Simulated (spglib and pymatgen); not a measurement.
Li5Mg: orthorhombic, a = 5.0451 Å, b = 3.0573 Å, c = 15.8836 Å, α = 90.00°, β = 90.00°, γ = 90.00°.

Task: Give the spacings of the planes (-1 0 3) and (322) and the angle between them.

Result: d(-1 0 3) = 3.652 Å, d(322) = 1.120 Å, angle between normals 112.6°; both lie in the zone [-6 11 -2].

Task: Give the spacings of the planes (3 3 -2) and (-2 -1 3) and the angle between them.

Result: d(3 3 -2) = 0.866 Å, d(-2 -1 3) = 1.826 Å, angle between normals 156.7°; both lie in the zone [7 -5 3].

Task: Give the spacings of the planes (032) and (0 -1 2) and the angle between them.

Result: d(032) = 1.011 Å, d(0 -1 2) = 2.853 Å, angle between normals 151.6°; both lie in the zone [100].

Structure: Materials Project mp-977122, relaxed with DFT. By spglib and pymatgen, symprec 0.01 Å.
